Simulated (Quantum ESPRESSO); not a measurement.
# Voltage at the next charge: Ni(111), 4 layers, one monolayer of S on fcc sites against an electrode

How the rows were computed: Quantum ESPRESSO 7.5, PBE, GBRV ultrasoft; ESM with bc3, a metal electrode 5.98 Å above the top atoms; cell area 5.365 Å²; ions fixed. V is the potential energy of an electron at the electrode over the slab's Fermi level, divided by e, so that it equals the work function at zero charge; positive charge removes electrons.

| charge (e a cell) | V (V) |
| --- | --- |
| 0 | 4.070 |
| 0.008 | 5.372 |
| 0.0161 | 6.696 |

To predict: What is V at a charge of 0.0322 e, and what capacitance do the rows imply?

**Worked estimate.** The last two rows give dV/dq = (6.696 − 5.372)/(0.0161 − 0.008) = 163.5 V/e, so C = 1602/(5.365 × 163.5) = 1.83 µF/cm², an effective gap of 8.854/1.83 = 4.85 Å. At constant C, V = 6.696 + 163.5 × 0.0161 = 9.33 V.

**Check.** V = 9.341 V; the estimate misses by −0.01 V, 0.5 % of the step. Over the three intervals C goes 1.83, 1.83 and 1.82 µF/cm².

**Limits.** Vacuum fills the gap; a dielectric or electrolyte would change C. The slab is thin.

Measured cost of this study's runs, whether or not they are used above (Quantum ESPRESSO's pw.x, SCF, PBE, spin-polarised, Ni4S, 5 atoms, k-mesh 12×12×1, cutoff 40 Ry): 4 runs, 97 s to 2.1 min each, on 4 MPI ranks of Arm Neoverse V1, shared host.
